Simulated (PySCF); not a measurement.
BeF, SMILES [Be+][F], charge +1.

Geometry optimised at PBE0-D3(BJ)/def2-TZVPD. The spin state was assumed, not searched.

Two levels are set side by side: TDA-PBE/def2-TZVPD (PySCF) and TDA-PBE0/def2-TZVPD (PySCF). Vertical, same geometry. The lowest singlet is HOMO→LUMO 100 % with PBE and HOMO→LUMO 100 % with the other functional; states are paired by order. Differences are taken from unrounded values.

| quantity | TDA-PBE |
|---|---|
| lowest singlet excitation (eV) | 5.37 |
| lowest triplet excitation (TDA) (eV) | 5.16 |
| first bright state (f over 0.05) (eV) | 11.97 |
| its oscillator strength | 0.30 |

Problem. These are the TDA-PBE values. What does TDA-PBE0 give? (Estimate from the structure and the level; the computed values follow.)

Solution. 
```
quantity                               TDA-PBE0  TDA-PBE minus TDA-PBE0
-------------------------------------  --------  ----------------------
lowest singlet excitation (eV)             6.36                   -0.99
lowest triplet excitation (TDA) (eV)       6.16                   -0.99
first bright state (f over 0.05) (eV)     12.60                   -0.63
its oscillator strength                    0.29                    0.01
```

A lower first singlet is the usual sign of a functional without exact exchange. Differences between two approximate levels are no errors against the true value.

Rough cost on one machine, each run with all the roots and properties that it gave: TDA-PBE0 against TDA-PBE within a factor of 2.
